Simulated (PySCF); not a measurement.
Gas-phase reaction: 3 GeH3F = GeHF3 + H2 + 2 GeH3

Method: PySCF energies (xtb for GFN2) plus ideal-gas RRHO corrections (1 bar). † marks an energy on the PBE0/def2-TZVP geometry and frequencies; other levels use their own. 6-31G* has spherical d functions here. Open shells (unrestricted): GeH3 (multiplicity 2); the rest are closed-shell singlets. GFN2 has no spin-polarisation term. B3LYP is the form with VWN-RPA correlation. Ge: all electrons, no relativistic terms. GeHF3, GeH3: computed as isolated molecules; such fragments, hydroxides, amides, oligomers or adducts are transient or little studied in the gas. The harmonic model lacks anharmonicity and excited electronic states, which grow with temperature; levels with a mode under 35 cm⁻¹ are left out.

```csv
level,"ΔE electronic, kJ","ΔH°(298 K), kJ","ΔS°(298 K), J/K","ΔG°(800 K), kJ"
B3LYP/6-31G*,231,214,129,106
GFN2-xTB,393,368,133,257
HF/6-31G*,200,180,128,72
PBE0/def2-TZVP,251,234,129,126
ωB97M-V/def2-TZVP†,258,240,129,133
```
ΔH° is lowest at HF/6-31G* and highest at GFN2-xTB. No reference value is set beside these.
